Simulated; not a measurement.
# BaSrYBiO6 (F-43m): the gap under strain at three levels

Does the cheap functional get the change of gap under strain right for BaSrYBiO6 (F-43m)?

Method: a semilocal functional, HSE06 and G0W0, plane waves, PAW.

This is a report of a sequence of runs, with most program output left out.

### Step 1. The structure

The structure is cubic, space group F-43m (No. 216). Conventional cell: a = 8.657 Å, b = 8.657 Å, c = 8.657 Å, α = 90.00°, β = 90.00°, γ = 90.00°. Nearest to Ba lie 12 O at 3.06 Å. Nearest to Sr lie 12 O at 3.06 Å. Nearest to Y lie 6 O at 2.21 Å. Nearest to Bi lie 6 O at 2.11 Å. O has 1 Bi at 2.11 Å and 1 Y at 2.21 Å and 2 Ba at 3.06 Å and 2 Sr at 3.06 Å nearest. Farther neighbours and most contacts between anions are not listed.

The start is the Materials Project's (PBE, PBE+U or r2SCAN) relaxed structure. Spin-orbit coupling is left out unless a step names it.

### Step 2. Unstrained: relaxing the ions

Gaps follow bond lengths, so the structure is brought to rest first.

This step: DFT, PBE, plane waves, PAW; PAW set soft_1.

Contents of input.yaml:

```yaml
crystal:
  lattice:
    - [0.0, 4.32835656, 4.32835656]
    - [4.32835656, 0.0, 4.32835656]
    - [4.32835656, 4.32835656, 0.0]
  atoms:
    - { symbol: Ba, position: [0.25, 0.25, 0.25] }
    - { symbol: Sr, position: [0.75, 0.75, 0.75] }
    - { symbol: "Y", position: [0.5, 0.5, 0.5] }
    - { symbol: Bi, position: [0.0, 0.0, 0.0] }
    - { symbol: O, position: [0.75582002, 0.24417998, 0.24417998] }
    - { symbol: O, position: [0.24417998, 0.75582002, 0.75582002] }
    - { symbol: O, position: [0.75582002, 0.75582002, 0.24417998] }
    - { symbol: O, position: [0.24417998, 0.24417998, 0.75582002] }
    - { symbol: O, position: [0.24417998, 0.75582002, 0.24417998] }
    - { symbol: O, position: [0.75582002, 0.24417998, 0.75582002] }
kpoints:
  mp_grid: { grid: [4, 4, 4] }
hamiltonian:
  xc: pbe
  pseudopotentials: { kind: paw, paw: { folder: soft_1 } }
scf:
  occupations: { method: fermi_dirac, width: 0.02 }
relax:
  f_tol: 0.01
```

On the command line:

```console
> dft run input.yaml --threads 2 --pin off --max-ram 92160MiB --backend cuda --events-out ev --progress --plain --runs-dir out --devices 1 --max-vram 13GiB
```

Run time: 8.8 s. Hardware: 1 × NVIDIA H100 80GB HBM3 (shared by 6 runs) with 2 threads of AMD EPYC 7R13 (Zen 3), shared host; peak memory 1 GiB.

Hardly anything moved in the relaxation; the energy changed by under 0.2 meV an atom.

### Step 3. Unstrained: PBE

Contents of input.yaml:

```yaml
crystal:
  lattice:
    - [0.0, 4.32835656, 4.32835656]
    - [4.32835656, 0.0, 4.32835656]
    - [4.32835656, 4.32835656, 0.0]
  atoms:
    - { symbol: Ba, position: [0.25, 0.25, 0.25] }
    - { symbol: Sr, position: [0.75, 0.75, 0.75] }
    - { symbol: "Y", position: [0.5, 0.5, 0.5] }
    - { symbol: Bi, position: [0.0, 0.0, 0.0] }
    - { symbol: O, position: [0.75611746, 0.24388254, 0.24388254] }
    - { symbol: O, position: [0.24388254, 0.75611746, 0.75611746] }
    - { symbol: O, position: [0.75611746, 0.75611746, 0.24388254] }
    - { symbol: O, position: [0.24388254, 0.24388254, 0.75611746] }
    - { symbol: O, position: [0.24388254, 0.75611746, 0.24388254] }
    - { symbol: O, position: [0.75611746, 0.24388254, 0.75611746] }
kpoints:
  mp_grid: { grid: [6, 6, 6] }
  band_path:
    path:
      - [0.0, 0.0, 0.0]
      - [-0.5, -0.5, 0.0]
      - [-0.375, -0.375, 0.25]
      - [-0.375, 0.0, 0.375]
      - [0.0, 0.0, 0.5]
      - [-0.5, -0.25, 0.25]
    npoints: 1
hamiltonian:
  xc: pbe
  pseudopotentials: { kind: paw, paw: { folder: soft_1 } }
scf:
  occupations: { method: fermi_dirac, width: 0.02 }
  n_extra_bands: 7
output:
  eigenvalues: true
  forces: true
  stress: true
```

The job ended after 9 s (1 × NVIDIA H100 80GB HBM3 (shared by 6 runs) with 2 threads; peak memory 1 GiB; 5.5 s of CPU time).

Numbers from this step:

| Property | Result |
| --- | --- |
| pressure | -1.300 GPa |
| gap | 2.000 eV |
| valence top at | Γ |
| conduction bottom at | Γ |
| least direct gap | 2.000 eV |

The gap is direct, at Γ.

### Step 4. Unstrained: G0W0

G0W0 replaces the xc potential by the self-energy, built once from these orbitals. Only a window of levels is corrected, while the sums run over the empty bands that the input names. This step takes PAW set soft_1 files.

This step: G0W0 on PBE, plane waves, PAW; PAW set soft_1.

input.yaml, the sections that differ from step 3:

```yaml
kpoints:
  mp_grid: { grid: [4, 4, 4] }
scf:
  occupations: { method: fixed }
gw:
  n_empty_bands: 610
  ecut_chi: 140
  qp_bands: [v3, c3]
  qp_kpoints: band_edges
  screening: { model: contour_deformation }
# crystal, hamiltonian: as in step 3
# output: removed
```

Run time: 38 s. Hardware: 1 × NVIDIA H100 80GB HBM3 (shared by 6 runs) with 2 threads; peak memory 2.3 GiB; 41 s of CPU time.

Numbers from this step:

```yaml
bands_summed: 651
rpa_eps_infinity_on_this_mesh_eigenvalues: 4.462, 4.462, 4.462
plane_waves_in_the_screening_matrix: 609
q_points_in_the_mesh: 64
g0w0_gap_on_the_mesh: 3.457 eV
k_of_the_valence_top: 0, 0, 0
k_of_the_conduction_bottom: 0, 0, 0
starting_gap_on_the_mesh: 2.000 eV
z_at_the_valence_top: 0.7255
z_at_the_conduction_bottom: 0.7803
least_direct_g0w0_gap_on_the_computed_points: 3.457 eV
```

The gap on the mesh goes from 2.00 eV to 3.46 eV, a correction of +1.46 eV. Between the two edge states, bare exchange in place of the xc potential would open the gap by 9.05 eV, and correlation takes back 7.59 eV.

### Step 5. Unstrained: HSE06

HSE06 mixes in a quarter of exact exchange at short range. Exchange couples all pairs of k points, which makes a full band path dear, so levels are read on the mesh and at chosen points.

This step: DFT, HSE06, plane waves, PAW; PAW set soft_1.

Changes to input.yaml since step 4:

```diff
@@ -18,4 +18,13 @@
   mp_grid: { grid: [4, 4, 4] }
+  band_path:
+    path:
+      - [0.0, 0.0, 0.0]
+      - [-0.5, -0.5, 0.0]
+      - [-0.375, -0.375, 0.25]
+      - [-0.375, 0.0, 0.375]
+      - [0.0, 0.0, 0.5]
+      - [-0.5, -0.25, 0.25]
+    npoints: 1
 hamiltonian:
-  xc: pbe
+  xc: hse06
   pseudopotentials: { kind: paw, paw: { folder: soft_1 } }
@@ -23,7 +32,4 @@
   occupations: { method: fixed }
-gw:
-  n_empty_bands: 610
-  ecut_chi: 140
-  qp_bands: [v3, c3]
-  qp_kpoints: band_edges
-  screening: { model: contour_deformation }
+  n_extra_bands: 7
+output:
+  eigenvalues: true
```

It took 41 s on 1 × NVIDIA H100 80GB HBM3 (shared by 6 runs) with 2 threads; peak memory 1.4 GiB; 60 s of CPU time.

Numbers from this step:

```
gap                     : 3.464 eV
valence top at          : Γ
conduction bottom at    : Γ
least direct gap        : 3.464 eV
exact-exchange fraction : 0.25
```

The gap stands +1.46 eV against PBE.

### Step 6. Hydrostatic -4.0 %: relaxing the ions

This step: DFT, PBE, plane waves, PAW; PAW set soft_1.

The cell differs from the one that the last finished run ended in (a 6.121 → 5.876 Å, b 6.121 → 5.876 Å, c 6.121 → 5.876 Å).

Contents of input.yaml:

```yaml
crystal:
  lattice:
    - [0.0, 4.1552222976, 4.1552222976]
    - [4.1552222976, 0.0, 4.1552222976]
    - [4.1552222976, 4.1552222976, 0.0]
  atoms:
    - { symbol: Ba, position: [0.25, 0.25, 0.25] }
    - { symbol: Sr, position: [0.75, 0.75, 0.75] }
    - { symbol: "Y", position: [0.5, 0.5, 0.5] }
    - { symbol: Bi, position: [0.0, 0.0, 0.0] }
    - { symbol: O, position: [0.75611746, 0.24388254, 0.24388254] }
    - { symbol: O, position: [0.24388254, 0.75611746, 0.75611746] }
    - { symbol: O, position: [0.75611746, 0.75611746, 0.24388254] }
    - { symbol: O, position: [0.24388254, 0.24388254, 0.75611746] }
    - { symbol: O, position: [0.24388254, 0.75611746, 0.24388254] }
    - { symbol: O, position: [0.75611746, 0.24388254, 0.75611746] }
kpoints:
  mp_grid: { grid: [4, 4, 4] }
hamiltonian:
  xc: pbe
  pseudopotentials: { kind: paw, paw: { folder: soft_1 } }
scf:
  occupations: { method: fermi_dirac, width: 0.02 }
relax:
  f_tol: 0.01
output:
  write_density: true
  write_potential: true
  elf: true
  volumetric_format: npy
```

Elapsed: 9.7 s, on 1 × NVIDIA H100 80GB HBM3 (shared by 6 runs) with 2 threads; peak memory 1 GiB; 12 s of CPU time.

Relaxation path:

```tsv
step	energy less that of the first step (eV)	largest force component (eV/Å)
1	0.0000	0.3265
2	-0.0070	0.1032
3	-0.0078	0.0002
4	-0.0078	0.0002
```

The run keeps the 24 symmetry operations that it works with, so distortions that break them were not tested.

### Step 7. Hydrostatic -4.0 %: PBE

Contents of input.yaml:

```yaml
crystal:
  lattice:
    - [0.0, 4.1552222976, 4.1552222976]
    - [4.1552222976, 0.0, 4.1552222976]
    - [4.1552222976, 4.1552222976, 0.0]
  atoms:
    - { symbol: Ba, position: [0.25, 0.25, 0.25] }
    - { symbol: Sr, position: [0.75, 0.75, 0.75] }
    - { symbol: "Y", position: [0.5, 0.5, 0.5] }
    - { symbol: Bi, position: [0.0, 0.0, 0.0] }
    - { symbol: O, position: [0.755158671, 0.244841329, 0.244841329] }
    - { symbol: O, position: [0.244841329, 0.755158671, 0.755158671] }
    - { symbol: O, position: [0.755158671, 0.755158671, 0.244841329] }
    - { symbol: O, position: [0.244841329, 0.244841329, 0.755158671] }
    - { symbol: O, position: [0.244841329, 0.755158671, 0.244841329] }
    - { symbol: O, position: [0.755158671, 0.244841329, 0.755158671] }
kpoints:
  mp_grid: { grid: [6, 6, 6] }
  band_path:
    path:
      - [0.0, 0.0, 0.0]
      - [-0.5, -0.5, 0.0]
      - [-0.375, -0.375, 0.25]
      - [-0.375, 0.0, 0.375]
      - [0.0, 0.0, 0.5]
      - [-0.5, -0.25, 0.25]
    npoints: 1
hamiltonian:
  xc: pbe
  pseudopotentials: { kind: paw, paw: { folder: soft_1 } }
scf:
  occupations: { method: fermi_dirac, width: 0.02 }
  n_extra_bands: 7
output:
  eigenvalues: true
  forces: true
  stress: true
```

The job ended after 6.4 s (1 × NVIDIA H100 80GB HBM3 (shared by 6 runs) with 2 threads; peak memory 0.96 GiB).

Numbers from this step:

```yaml
pressure: 16.53 GPa
gap: 3.091 eV
valence_top_at: Γ
conduction_bottom_at: X
least_direct_gap: 3.149 eV
```

The gap is indirect, with the least direct gap 0.06 eV higher. The pressure of 17 GPa says that this functional would expand the cell; it is kept.

### Step 8. Hydrostatic -4.0 %: G0W0

This step: G0W0 on PBE, plane waves, PAW; PAW set soft_1.

input.yaml, the sections that differ from step 7:

```yaml
kpoints:
  mp_grid: { grid: [4, 4, 4] }
scf:
  occupations: { method: fixed }
gw:
  n_empty_bands: 610
  ecut_chi: 140
  qp_bands: [v3, c3]
  qp_kpoints: band_edges
  screening: { model: contour_deformation }
# crystal, hamiltonian: as in step 7
# output: removed
```

Elapsed: 25 s, on 1 × NVIDIA H100 80GB HBM3 (shared by 6 runs) with 2 threads; peak memory 2 GiB.

This step gave:

- bands summed: 651
- RPA ε∞ on this mesh (eigenvalues): 4.286, 4.286, 4.286
- plane waves in the screening matrix: 537
- G0W0 gap on the mesh: 4.837 eV
- k of the valence top: 0, 0, -0.5
- k of the conduction bottom: 0, 0, 0
- starting gap on the mesh: 3.091 eV
- least direct G0W0 gap on the computed points: 4.871 eV

The gap on the mesh goes from 3.09 eV to 4.84 eV, a correction of +1.75 eV, though a band edge has moved to another state.

### Step 9. Hydrostatic -4.0 %: HSE06

This step: DFT, HSE06, plane waves, PAW; PAW set soft_1.

Changes to input.yaml since step 8:

```diff
@@ -18,4 +18,13 @@
   mp_grid: { grid: [4, 4, 4] }
+  band_path:
+    path:
+      - [0.0, 0.0, 0.0]
+      - [-0.5, -0.5, 0.0]
+      - [-0.375, -0.375, 0.25]
+      - [-0.375, 0.0, 0.375]
+      - [0.0, 0.0, 0.5]
+      - [-0.5, -0.25, 0.25]
+    npoints: 1
 hamiltonian:
-  xc: pbe
+  xc: hse06
   pseudopotentials: { kind: paw, paw: { folder: soft_1 } }
@@ -23,7 +32,8 @@
   occupations: { method: fixed }
-gw:
-  n_empty_bands: 610
-  ecut_chi: 140
-  qp_bands: [v3, c3]
-  qp_kpoints: band_edges
-  screening: { model: contour_deformation }
+  n_extra_bands: 7
+output:
+  eigenvalues: true
+  write_density: true
+  write_potential: true
+  elf: true
+  volumetric_format: npy
```

Elapsed: 33 s, on 1 × NVIDIA H100 80GB HBM3 (shared by 6 runs) with 2 threads; peak memory 1.4 GiB.

This step gave:

```yaml
gap: 4.666 eV
valence_top_at: L
conduction_bottom_at: X
least_direct_gap: 4.764 eV
```

The gap stands +1.58 eV against PBE, and the valence top moves to (0.000, 0.000, 0.500).

### Step 10. Hydrostatic +3.0 %: relaxing the ions

This step: DFT, PBE, plane waves, PAW; PAW set soft_1.

The cell differs from the one that the last finished run ended in (a 5.876 → 6.305 Å, b 5.876 → 6.305 Å, c 5.876 → 6.305 Å).

Contents of input.yaml:

```yaml
crystal:
  lattice:
    - [0.0, 4.4582072568, 4.4582072568]
    - [4.4582072568, 0.0, 4.4582072568]
    - [4.4582072568, 4.4582072568, 0.0]
  atoms:
    - { symbol: Ba, position: [0.25, 0.25, 0.25] }
    - { symbol: Sr, position: [0.75, 0.75, 0.75] }
    - { symbol: "Y", position: [0.5, 0.5, 0.5] }
    - { symbol: Bi, position: [0.0, 0.0, 0.0] }
    - { symbol: O, position: [0.75611746, 0.24388254, 0.24388254] }
    - { symbol: O, position: [0.24388254, 0.75611746, 0.75611746] }
    - { symbol: O, position: [0.75611746, 0.75611746, 0.24388254] }
    - { symbol: O, position: [0.24388254, 0.24388254, 0.75611746] }
    - { symbol: O, position: [0.24388254, 0.75611746, 0.24388254] }
    - { symbol: O, position: [0.75611746, 0.24388254, 0.75611746] }
kpoints:
  mp_grid: { grid: [4, 4, 4] }
hamiltonian:
  xc: pbe
  pseudopotentials: { kind: paw, paw: { folder: soft_1 } }
scf:
  occupations: { method: fermi_dirac, width: 0.02 }
relax:
  f_tol: 0.01
```

Wall time 6.6 s (1 × NVIDIA H100 80GB HBM3 (shared by 6 runs) with 2 threads); peak memory 1 GiB; 6.9 s of CPU time.

Step by step:

```tsv
step	energy less that of the first step (eV)	largest force component (eV/Å)
1	0.0000	0.1236
2	-0.0020	0.0361
3	-0.0022	0.0001
```

Forces are held to the 24 operations that the run works with; a distortion that breaks them can't arise in this run.

### Step 11. Hydrostatic +3.0 %: PBE

Contents of input.yaml:

```yaml
crystal:
  lattice:
    - [0.0, 4.4582072568, 4.4582072568]
    - [4.4582072568, 0.0, 4.4582072568]
    - [4.4582072568, 4.4582072568, 0.0]
  atoms:
    - { symbol: Ba, position: [0.25, 0.25, 0.25] }
    - { symbol: Sr, position: [0.75, 0.75, 0.75] }
    - { symbol: "Y", position: [0.5, 0.5, 0.5] }
    - { symbol: Bi, position: [0.0, 0.0, 0.0] }
    - { symbol: O, position: [0.7567816667, 0.2432183333, 0.2432183333] }
    - { symbol: O, position: [0.2432183333, 0.7567816667, 0.7567816667] }
    - { symbol: O, position: [0.7567816667, 0.7567816667, 0.2432183333] }
    - { symbol: O, position: [0.2432183333, 0.2432183333, 0.7567816667] }
    - { symbol: O, position: [0.2432183333, 0.7567816667, 0.2432183333] }
    - { symbol: O, position: [0.7567816667, 0.2432183333, 0.7567816667] }
kpoints:
  mp_grid: { grid: [6, 6, 6] }
  band_path:
    path:
      - [0.0, 0.0, 0.0]
      - [-0.5, -0.5, 0.0]
      - [-0.375, -0.375, 0.25]
      - [-0.375, 0.0, 0.375]
      - [0.0, 0.0, 0.5]
      - [-0.5, -0.25, 0.25]
    npoints: 1
hamiltonian:
  xc: pbe
  pseudopotentials: { kind: paw, paw: { folder: soft_1 } }
scf:
  occupations: { method: fermi_dirac, width: 0.02 }
  n_extra_bands: 7
output:
  eigenvalues: true
  forces: true
  stress: true
  write_density: true
  write_potential: true
  elf: true
  volumetric_format: npy
```

It took 10 s on 1 × NVIDIA H100 80GB HBM3 (shared by 6 runs) with 2 threads; peak memory 1.1 GiB.

Numbers from this step:

* pressure: -9.174 GPa
* gap: 1.285 eV
* valence top at: Γ
* conduction bottom at: Γ
* least direct gap: 1.285 eV

The gap is direct, at Γ. The pressure of -9 GPa says that this functional would shrink the cell; it is kept.

### Step 12. Hydrostatic +3.0 %: G0W0

This step: G0W0 on PBE, plane waves, PAW; PAW set soft_1.

input.yaml, the sections that differ from step 11:

```yaml
kpoints:
  mp_grid: { grid: [4, 4, 4] }
scf:
  occupations: { method: fixed }
gw:
  n_empty_bands: 610
  ecut_chi: 140
  qp_bands: [v3, c3]
  qp_kpoints: band_edges
  screening: { model: contour_deformation }
# crystal, hamiltonian: as in step 11
# output: removed
```

Run time: 34 s. Hardware: 1 × NVIDIA H100 80GB HBM3 (shared by 6 runs) with 2 threads; peak memory 2.4 GiB.

This step gave:

```
bands summed                                 : 651
RPA ε∞ on this mesh (eigenvalues)            : 4.736, 4.736, 4.736
plane waves in the screening matrix          : 645
G0W0 gap on the mesh                         : 2.566 eV
k of the valence top                         : 0, 0, 0
k of the conduction bottom                   : 0, 0, 0
starting gap on the mesh                     : 1.285 eV
least direct G0W0 gap on the computed points : 2.566 eV
```

The gap on the mesh goes from 1.29 eV to 2.57 eV, a correction of +1.28 eV. Between the two edge states, bare exchange in place of the xc potential would open the gap by 8.58 eV, and correlation takes back 7.30 eV.

### Step 13. Hydrostatic +3.0 %: HSE06

This step: DFT, HSE06, plane waves, PAW; PAW set soft_1.

Changes to input.yaml since step 12:

```diff
@@ -18,4 +18,13 @@
   mp_grid: { grid: [4, 4, 4] }
+  band_path:
+    path:
+      - [0.0, 0.0, 0.0]
+      - [-0.5, -0.5, 0.0]
+      - [-0.375, -0.375, 0.25]
+      - [-0.375, 0.0, 0.375]
+      - [0.0, 0.0, 0.5]
+      - [-0.5, -0.25, 0.25]
+    npoints: 1
 hamiltonian:
-  xc: pbe
+  xc: hse06
   pseudopotentials: { kind: paw, paw: { folder: soft_1 } }
@@ -23,7 +32,4 @@
   occupations: { method: fixed }
-gw:
-  n_empty_bands: 610
-  ecut_chi: 140
-  qp_bands: [v3, c3]
-  qp_kpoints: band_edges
-  screening: { model: contour_deformation }
+  n_extra_bands: 7
+output:
+  eigenvalues: true
```

Elapsed: 44 s, on 1 × NVIDIA H100 80GB HBM3 (shared by 6 runs) with 2 threads; peak memory 1.5 GiB.

This step gave:

```yaml
gap: 2.646 eV
valence_top_at: Γ
conduction_bottom_at: Γ
least_direct_gap: 2.646 eV
```

The gap stands +1.36 eV against PBE.

### Step 14. Uniaxial along z -0.5 %: relaxing the ions

This step: DFT, PBE, plane waves, PAW; PAW set soft_1.

The cell differs from the one that the last finished run ended in (a 6.305 → 6.106 Å, b 6.305 → 6.106 Å, c 6.305 → 6.121 Å).

Contents of input.yaml:

```yaml
crystal:
  lattice:
    - [0.0, 4.32835656, 4.3067147772]
    - [4.32835656, 0.0, 4.3067147772]
    - [4.32835656, 4.32835656, 0.0]
  atoms:
    - { symbol: Ba, position: [0.25, 0.25, 0.25] }
    - { symbol: Sr, position: [0.75, 0.75, 0.75] }
    - { symbol: "Y", position: [0.5, 0.5, 0.5] }
    - { symbol: Bi, position: [0.0, 0.0, 0.0] }
    - { symbol: O, position: [0.75611746, 0.24388254, 0.24388254] }
    - { symbol: O, position: [0.24388254, 0.75611746, 0.75611746] }
    - { symbol: O, position: [0.75611746, 0.75611746, 0.24388254] }
    - { symbol: O, position: [0.24388254, 0.24388254, 0.75611746] }
    - { symbol: O, position: [0.24388254, 0.75611746, 0.24388254] }
    - { symbol: O, position: [0.75611746, 0.24388254, 0.75611746] }
kpoints:
  mp_grid: { grid: [4, 4, 4] }
hamiltonian:
  xc: pbe
  pseudopotentials: { kind: paw, paw: { folder: soft_1 } }
scf:
  occupations: { method: fermi_dirac, width: 0.02 }
relax:
  f_tol: 0.01
```

Elapsed: 8.5 s, on 1 × NVIDIA H100 80GB HBM3 (shared by 6 runs) with 2 threads; peak memory 1 GiB.

No atom moved by 0.005 Å in the relaxation.

(Continued in part 2 of 2.)

[Paths, hosts, dates, memory and timing lines, banners, echoed tables and standing remarks are left out of the program output.]

[Logs are printed without paths, hosts, clocks, repeated set-up lines and the standing remarks that a program may print on its own settings, such as how far it seeks lower states.]

[Runs of the session that timed out or met a known fault of the program may be left out.]

[Cells called generated may have been cut or substituted from an entry of the Crystallography Open Database or the Materials Project.]

[Hosts, paths, dates, database ids (printed as entryN), source tags and the programs' standing remarks are cut or masked in the printed files.]
